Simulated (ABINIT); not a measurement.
Input and output of a self-consistent single point for AuAl2 (I4mm, 3 atoms in the cell) (ABINIT).

Method of the run: PBE, PAW (JTH v2.0 PBE PAW) (plane waves; ABINIT 10.0.3).

```
AuAl2
1.0
    0.00000     3.01500     3.01500
    3.01500     0.00000     3.01500
    3.01500     3.01500     0.00000
Al Au
2 1
Cartesian
  1.50750   1.50750   1.50750
  4.52250   4.52250   4.52250
  0.00000   0.00000   0.05000
```

Reference input (self-consistent single point, DFT, PBE, plane waves, PAW (JTH v2.0 PBE PAW)): pseudos = [Al.GGA_PBE-JTH.xml, Au.GGA_PBE-JTH.xml]; ecut = 707 eV; pawecutdg = 1415 eV; pawxcdev = 0; ixc = 11; occopt = 3; tsmear = 0.00367493 Ha; ngkpt = 5 5 5; nshiftk = 1; shiftk = 0 0 0; potentials = JTH v2.0 PBE PAW; nband = 14. This run's input differs from it in these lines:

```diff
@@ -26,3 +26,4 @@
 nshiftk 1
-shiftk 0 0 0
+shiftk 0.5 0.5 0.5
+chksymbreak 0
 nstep 50
```

Log, with long lists cut:

```
--- !BeginCycle
solver: {iscf: 17, nstep: 50, nline: 4, wfoptalg: 10, }
tolerances: {tolvrs: 1.00E-12, }
...

     iter   Etot(hartree)      deltaE(h)  residm     nres2
 ETOT  1  -38.335381616962    -3.834E+01 1.307E-01 4.293E+01
 ETOT  2  -38.554840414765    -2.195E-01 2.062E-02 4.098E+01
 ETOT  3  -38.403910612700     1.509E-01 5.324E-03 4.989E+00
 ETOT  4  -38.414796521269    -1.089E-02 6.909E-03 3.613E+00
 ETOT  5  -38.413249716595     1.547E-03 2.474E-03 2.351E+00
   [... 21 lines left out ...]
 ETOT 27  -38.414605478602    -5.301E-12 8.685E-06 7.322E-10
 ETOT 28  -38.414605478601     1.293E-12 3.476E-06 4.222E-11
 ETOT 29  -38.414605478600     2.558E-13 6.965E-06 2.667E-11
 ETOT 30  -38.414605478600     1.847E-13 2.742E-06 1.048E-13
 At SCF step   30       nres2   =  1.05E-13 < tolvrs=  1.00E-12 =>converged.

 Cartesian components of stress tensor (hartree/bohr^3)
  sigma(1 1)= -5.97346437E-05  sigma(3 2)=  0.00000000E+00
  sigma(2 2)= -5.97346437E-05  sigma(3 1)=  0.00000000E+00
  sigma(3 3)= -5.63577337E-05  sigma(2 1)=  0.00000000E+00

 ----iterations are completed or convergence reached----

 reduced coordinates (array xred) for    3 atoms
       0.250000000000      0.250000000000      0.250000000000
       0.750000000000      0.750000000000      0.750000000000
       0.008292000000      0.008292000000      0.991708000000
 cartesian forces (eV/Angstrom) at end:
    1      0.00000000000000    -0.00000000000000     0.19779663895103
    2      0.00000000000000    -0.00000000000000     0.19779663895103
   [... lines left out ...]
 Fermi (or HOMO) energy (hartree) =   0.28046   Average Vxc (hartree)=  -0.36713
 Fermi (or HOMO) energy (eV) =   7.63160   Average Vxc (eV)=  -9.99023
   [... lines left out ...]
'-kT*entropy'       : -1.01330921713554E-03
total_energy        : -3.84146056705979E+01
total_energy_eV     : -1.04531458073317E+03
...

-Cartesian components of stress tensor (GPa)         [Pressure=  1.7243E+00 GPa]
- sigma(1 1)= -1.75745360E+00  sigma(3 2)=  0.00000000E+00
- sigma(2 2)= -1.75745360E+00  sigma(3 1)=  0.00000000E+00
- sigma(3 3)= -1.65810149E+00  sigma(2 1)=  0.00000000E+00

 Calculation completed.
```

The run converged in 30 iterations. Against the reference run the free energy rises by 9.1 meV/atom, the pressure goes from 1.47 to 1.72 GPa and the largest force stays at 0.396 eV/Å.

The starting cell has typed, rounded lattice constants, without a prior relaxation at this level. Its lattice was rescaled by up to half a per cent. One atom was moved a little off its site on purpose.

Cost on one core of a shared machine: roughly 2 min.
